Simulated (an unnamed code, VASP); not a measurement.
# Ga2PN: VASP beside the unnamed code, part 2 of 2

Wanted: the spread between two codes on one cell, functional and k mesh. The cell is generated by rule, not measured, and may not be a known phase. The cell is taken from a series of runs on this material, whose earlier steps may have relaxed, scaled, displaced or heated it; both programs get it as it stands.

VASP 6.6.1 and the unnamed code.

So far: The starting structure; VASP: relaxation of cell and atoms, LDA.

The structure was built from a prototype and need not be the compound's stable phase.

## (3) the unnamed code: relaxation of cell and atoms, LDA

Level of this step: the unnamed code beside VASP: Kohn-Sham DFT, plane waves, LDA (unnamed code).

The unnamed code runs on its PAW soft_1 files.

The same cell, functional (in two slightly different forms), mesh and smearing now go to the unnamed code, which takes its cutoff from its data sets.

input.yaml

```yaml
crystal:
  lattice:
    - [4.9354335992, 0.0, 0.0]
    - [0.0, 4.9354335992, 0.0]
    - [0.0, 0.0, 4.9132312324]
  atoms:
    - { symbol: "N", position: [0.25, 0.25, 0.25] }
    - { symbol: "N", position: [0.75, 0.75, 0.25] }
    - { symbol: P, position: [0.75, 0.25, 0.75] }
    - { symbol: P, position: [0.25, 0.75, 0.75] }
    - { symbol: Ga, position: [0.0, 0.0, 0.0435831326] }
    - { symbol: Ga, position: [0.5, 0.5, 0.0435831326] }
    - { symbol: Ga, position: [0.5, 0.0, 0.4564168674] }
    - { symbol: Ga, position: [0.0, 0.5, 0.4564168674] }
kpoints:
  mp_grid: { grid: [6, 6, 6] }
hamiltonian:
  xc: lda
  pseudopotentials: { kind: paw, paw: { folder: soft_1 }, xc_functional: pbe }
scf:
  occupations: { method: gaussian, width: 0.02 }
output:
  forces: true
  stress: true
  eigenvalues: true
relax:
  adjacent_minimum: "off"
  f_tol: 0.001
  max_steps: 60
  cell: { stress_tol: 0.01 }
```

Command:

```bash
$ dft run input.yaml --threads 4 --pin off --max-ram 16384MiB --backend cpu --events-out ev --progress --plain --runs-dir out
```

Numbers of over 12 decimals in the logs are rounded to 6 here.

Output:

```text
Engine: dft, aarch64-unknown-linux-gnu
Pseudopotentials: kind: paw
Pseudopotential: N, paw, valence charge 5, recommended cutoff 420 eV (normal), soft_1/N.paw
Pseudopotential: P, paw, valence charge 5, recommended cutoff 420 eV (normal), soft_1/P.paw
Pseudopotential: Ga, paw, valence charge 13, recommended cutoff 420 eV (normal), soft_1/Ga.paw
Functional definition: SPW92
  exchange = slater_x
  correlation = pw_c
Crystal: 8 atoms, lattice volume = 119.679 Å³
Basis set: ecut = 420 eV, 2333 PW (Γ)
Bands: 44, of which v1, the nominal top of the filled ones, is band 36 counted from 1 (35 counted from 0)
Symmetry: 16 space group operations
Space group: P-4m2 (ITA 115), of the structure as read, at distance tolerance 4.9e-5 Å
k-points: 40 of 216 (time reversal used)
Non-local potential: N, projectors of the file, l = 0: 2, l = 1: 2, l = 2: 1
Non-local potential: P, projectors of the file, l = 0: 2, l = 1: 2, l = 2: 1
Non-local potential: Ga, projectors of the file, l = 0: 2, l = 1: 2, l = 2: 3, l = 3: 1
PAW form: soft (Blöchl's): semilocal exchange-correlation on the pseudo side does not see the compensation charge
PAW frozen core: N, regenerated for the run's functional, and the local potential with it (the file was generated under x = pbe(κ = 0.804, μ = 0.219515), c = pbe(β = 0.066725))
PAW frozen core: P, regenerated for the run's functional, and the local potential with it (the file was generated under x = pbe(κ = 0.804, μ = 0.219515), c = pbe(β = 0.066725))
PAW frozen core: Ga, regenerated for the run's functional, and the local potential with it (the file was generated under x = pbe(κ = 0.804, μ = 0.219515), c = pbe(β = 0.066725))
PAW one-centre angular grid: N, 110 points (default); XC on 64 Gauss nodes
PAW one-centre angular grid: P, 110 points (default); XC on 64 Gauss nodes
PAW one-centre angular grid: Ga, 590 points (default); XC on 64 Gauss nodes
Initial density: superposition of atomic densities (chi_scale 0.1, normalization cell, long waves kept (reshape's long-wave potential 0.09 eV rms))
Initial wavefunctions: pseudopotential atomic-orbital guess
Functional: x = slater, c = lda
SCF iter   1: F=—  HF=-17031.359576 eV  |F-HF|=—  |Δ(HF+E_count)|=         —  Δρ=6.37e-2  dr2=5.05e0  ethr=3.10e-3  ⟨swp⟩=7.3  Hψ=7258  notcnv=0
preconditioner: auto → Resta (q_TF=auto, 2.507 Å⁻¹)  ε∞=4.7  [insulator: Δε(μ)=0.728 eV  Ē_g=14.889 eV  σ=0.020 eV  W_gap=1.00  n_scr=26 (ndim 8)  ℏωp=28.8 eV  f_vac=0.000  D(μ)=0.00/eV (n_scr^D=0)  ε∞_Penn≈4.7]
SCF iter   2: F=—  HF=-17030.234838 eV  |F-HF|=—  |Δ(HF+E_count)|=    1.12e0  Δρ=3.56e-2  dr2=1.58e0  ethr=3.10e-3  ⟨swp⟩=3.0  Hψ=2675  notcnv=0  defer=99
SCF iter   3: F=—  HF=-17029.746477 eV  |F-HF|=—  |Δ(HF+E_count)|=   4.88e-1  Δρ=4.04e-3  dr2=1.98e-2  ethr=2.19e-3  ⟨swp⟩=3.3  Hψ=2697  notcnv=0  defer=99
SCF iter   4: F=—  HF=-17029.748055 eV  |F-HF|=—  |Δ(HF+E_count)|=   1.58e-3  Δρ=1.51e-3  dr2=2.80e-3  ethr=2.75e-5  ⟨swp⟩=2.8  Hψ=3871  notcnv=0  defer=98
SCF iter   5: F=—  HF=-17029.748106 eV  |F-HF|=—  |Δ(HF+E_count)|=   5.12e-5  Δρ=1.29e-3  dr2=9.40e-4  ethr=3.89e-6  ⟨swp⟩=2.0  Hψ=3324  notcnv=0  defer=98
SCF iter   6: F=—  HF=-17029.747300 eV  |F-HF|=—  |Δ(HF+E_count)|=   8.06e-4  Δρ=2.11e-4  dr2=4.80e-5  ethr=1.30e-6  ⟨swp⟩=2.0  Hψ=3160  notcnv=0  defer=98
SCF iter   7: F=—  HF=-17029.747310 eV  |F-HF|=—  |Δ(HF+E_count)|=   1.02e-5  Δρ=5.06e-5  dr2=2.29e-6  ethr=6.66e-8  ⟨swp⟩=2.0  Hψ=2139  notcnv=0  defer=98
SCF iter   8: F=—  HF=-17029.747311 eV  |F-HF|=—  |Δ(HF+E_count)|=   9.87e-7  Δρ=1.06e-5  dr2=1.44e-7  ethr=3.19e-9  ⟨swp⟩=2.1  Hψ=3022  notcnv=0  defer=98
SCF iter   9: F=-17029.747311 eV  HF=-17029.747311 eV  |F-HF|=1.59e-9  |Δ(HF+E_count)|=   2.53e-8  Δρ=2.38e-6  dr2=5.92e-9  ethr=1.39e-10  ⟨swp⟩=13.3  Hψ=7725  notcnv=0
SCF 1 converged in 9 iterations: F = -17029.747311 eV  dr2 = 5.92e-9
  greatest PAW one-centre occupation: 0.995 electrons in one spin orbital (limit 2), on the Ga atom at site 5 (counted from 0), in its partial waves of l = 2
relax step   1: F+E_penalty+E_count = -17029.74731125 eV  Δ(F+E_penalty+E_count) = +0.000e0 eV  max|allowed force component| = 6.185e-4 eV/Å  Δτ_max = 0.0000 Å  P = -0.023 GPa  Ω = 119.679 Å³  (9 SCF iters, dr2 threshold 1.00e-7 eV, accepted)
[...]
relax step   2: F+E_penalty+E_count = -17029.74732482 eV  Δ(F+E_penalty+E_count) = -1.358e-5 eV  max|allowed force component| = 4.332e-4 eV/Å  Δτ_max = 0.0000 Å  P = -0.008 GPa  Ω = 119.665 Å³  energy of the carried Pulay correction = +1.191e-5 eV  (6 SCF iters, dr2 threshold 1.78e-9 eV, accepted)
[...]
relax step   3: F+E_penalty+E_count = -17029.74731964 eV  Δ(F+E_penalty+E_count) = +5.186e-6 eV  max|allowed force component| = 4.335e-4 eV/Å  Δτ_max = 0.0000 Å  P = -0.008 GPa  Ω = 119.665 Å³  stress off target by 8.24e-3 GPa  SCF on the basis re-selected at this cell (its energy is not comparable with the rows above)  (10 SCF iters)
basis re-selected at this cell: Δ(F+E_penalty+E_count) = +5.186e-6 eV, ΔP = -0.000 GPa vs the last step (what re-selecting the basis moved, of the pressure what is left beyond the Pulay correction that the steps carried, after the strain that the cell walked since its last selection, with what the two solves' SCF thresholds leave and, on support functions, any second-order correction that the steps lacked; it is no m [...]
SCF converged after 10 iterations
Free energy (F): -17029.747320 eV
Harris-Foulkes:  -17029.747320 eV  (|F-HF|=0.00e0)
Internal energy: -17029.747210 eV  (E = F + TS)
E sigma→0 (E₀):  -17029.747265 eV
Entropy (-TS):   -0.000110 eV (-0.014 meV/atom)
Fermi energy:    8.930753 eV
--- Per-component energies (eV) ---
  E_band       = -143.034152
  E_kinetic    = 845.171168
  E_local      = -6340.786809  (includes V_loc(G=0)·N_el)
  E_nonlocal   = -217.596194
  E_hartree    = 3892.469817
  E_xc         = -515.388697
  E_vxc        = -499.690098  (∫ρ·V_xc dr)
  E_paw        = -8967.168755  (= ΣΔE_a)
  E_vpaw       = -1715.072870  (= ΣTr[D̂ρ^β])
  E_aug_tail   = 0.001017  (compensation charges beyond the density's cutoff)
  E_ewald      = -5733.757473
  E_core_change = 7.308717  (= ΣΔE_core)
  E_smearing   = -0.000110  (= −TS)
  E_closure    = -0.000000  (closes the sum)
  Σ components = -17029.747320   (vs F -17029.747320, Δ=0.00e0)
--- Forces (eV/Å), atoms counted from 1 ---
  atom   1  N      0.00000000    -0.00000000    -0.00000000
  atom   2  N     -0.00000000    -0.00000000    -0.00000000
  atom   3  P     -0.00000000    -0.00000000    -0.00000000
  atom   4  P      0.00000000    -0.00000000    -0.00000000
  atom   5  Ga     0.00000000    -0.00000000     0.00043353
  atom   6  Ga     0.00000000    -0.00000000     0.00043353
  atom   7  Ga     0.00000000    -0.00000000    -0.00043353
  atom   8  Ga     0.00000000    -0.00000000    -0.00043353
  max |Σ_I F_I| component: 3.27e-16 eV/Å
--- Stress (GPa, compression-positive) ---
       -0.008243       0.000000       0.000000
        0.000000      -0.008243      -0.000000
        0.000000      -0.000000      -0.007645
  P = ⅓ Tr σ = -0.0080 GPa (-0.080 kbar)
--- Band table (eV; the first three rows and the last of 40) ---
  k-point 0: bands = [... 32 lower, 6.1045, 8.2876, 8.4519, 8.9305, 8.9305, 10.0969, 10.7354, 11.7060, ... 4 higher]
  k-point 1: bands = [... 32 lower, 5.6034, 7.2968, 8.7235, 8.7235, 9.3950, 10.9623, 11.1511, 11.9544, ... 4 higher]
  k-point 2: bands = [... 32 lower, 5.4010, 6.2585, 8.3123, 8.3123, 10.3800, 12.1171, 12.4587, 12.8497, ... 4 higher]
  k-point 39: bands = [... 32 lower, 7.2934, 7.2934, 8.8012, 8.8012, 9.5820, 9.5820, 12.9421, 12.9421, ... 4 higher]
--- Relaxed structure (2 steps of the walk, 2 accepted, 1 SCFs on fresh bases) ---
  F+E_penalty+E_count = -17029.74731964 eV   max|allowed force component| = 4.335e-4 eV/Å   (the final SCF, on the basis selected at the relaxed cell)
  cell:  # Å, volume = 119.6649 Å³
    - [4.935072, 0.0, 0]
    - [0.0, 4.935072, 0]
    - [0, 0, 4.913374]
  atoms:
    - { symbol: N, position: [0.25, 0.25, 0.25] }
    - { symbol: N, position: [0.750000, 0.750000, 0.25] }
    - { symbol: P, position: [0.750000, 0.25, 0.75] }
    - { symbol: P, position: [0.25, 0.750000, 0.75] }
    - { symbol: Ga, position: [0, 0, 0.043585] }
    - { symbol: Ga, position: [0.5, 0.5, 0.043585] }
    - { symbol: Ga, position: [0.5, 0, 0.456415] }
    - { symbol: Ga, position: [0, 0.5, 0.456415] }
```

Elapsed: 17 s, on 4 threads of Arm Neoverse V2, shared host; peak memory 0.51 GiB.

## (4) Comparison

Known differences besides the potentials themselves: the two LDA forms differ slightly; the cutoff is 420 eV in the unnamed code and 600 eV in VASP; VASP's log shows a relativistic correction to its local exchange, the unnamed code's none; the unnamed code adds a Pulay correction to the stress that steers its cell, VASP none. Total energies have different zeros and are not compared.

Compared:

```csv
quantity,unnamed code,VASP,difference
volume (Å³),119.66,119.98,-0.26 %
"edge a after relaxation, in the typed setting (Å)",4.935,4.940,-0.10 %
"edge c after relaxation, in the typed setting (Å)",4.913,4.916,-0.06 %
```

## (5) Results

```
difference in volume (relaxation of cell and atoms, LDA) : -0.26 %
```

In words: The difference in volume is -0.26 % (relaxation of cell and atoms, LDA), within the 1.2 % picked in this series as the mark of a large difference, as far as the stopping tolerances let one tell. How closely two codes agree says nothing of how well the functional describes the real material.

[Lines on the potential files, build, host, timing and source positions are cut from VASP's logs without a mark.]

[Logs are printed without paths, hosts, clocks, repeated set-up lines and the standing remarks that a program may print on its own settings, such as how far it seeks lower states.]

[Hosts, paths, dates, database ids (printed as entryN), source tags and the programs' standing remarks are cut or masked in the printed files.]

[VASP runs that did not converge can be left out without a line of their own.]
